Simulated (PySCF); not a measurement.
Gas-phase reaction: TiCl3OH + 3 HCl + 3 O → Ti(OH)4 + 6 Cl

Method: PySCF energies plus ideal-gas RRHO corrections (1 bar). † marks an energy on the PBE0/def2-TZVP geometry and frequencies; other levels use their own. MP2 freezes the core. 6-31G* has spherical d functions here. Open shells (unrestricted): O (multiplicity 3, electronic degeneracy 9), Cl (multiplicity 2, electronic degeneracy 6); the rest are closed-shell singlets. Spin-orbit splitting is ignored; it lowers the true energy and changes the entropy of O, Cl. TiCl3OH, Ti(OH)4: computed as isolated molecules; such fragments, hydroxides, amides, oligomers or adducts are transient or little studied in the gas. MP2 isn't extrapolated to the basis-set limit; its ΔH°(298 K) is -144.5 kJ in def2-SVP and -109.4 kJ in def2-TZVPP. The harmonic model lacks anharmonicity and excited electronic states, which grow with temperature; levels with a mode under 35 cm⁻¹ are left out. Soft modes under 120 cm⁻¹ make the harmonic entropy rough for TiCl3OH. Warning, point group unlike the PBE0 one: TiCl3OH (HF/6-31G*).

ΔH° and ΔS° at 298 K: BLYP/def2-TZVP† -175 kJ, -55 J/K; HF/6-31G* 31 kJ, -52 J/K; HF/def2-TZVP† 90 kJ, -55 J/K; MP2/def2-TZVPP† -109 kJ, -55 J/K.

Q: With the heat capacities included, give log10 K (1 bar) at 500, 600, 800, 1000, 1400 K from BLYP/def2-TZVP†, HF/6-31G*, HF/def2-TZVP†, MP2/def2-TZVPP†.

A: 
```tsv
T (K)	BLYP/def2-TZVP†	HF/6-31G*	HF/def2-TZVP†	MP2/def2-TZVPP†
500	15.4	-5.9	-12.3	8.6
600	12.4	-5.3	-10.6	6.8
800	8.7	-4.5	-8.6	4.5
1000	6.6	-4.0	-7.3	3.2
1400	4.2	-3.3	-5.7	1.7
```
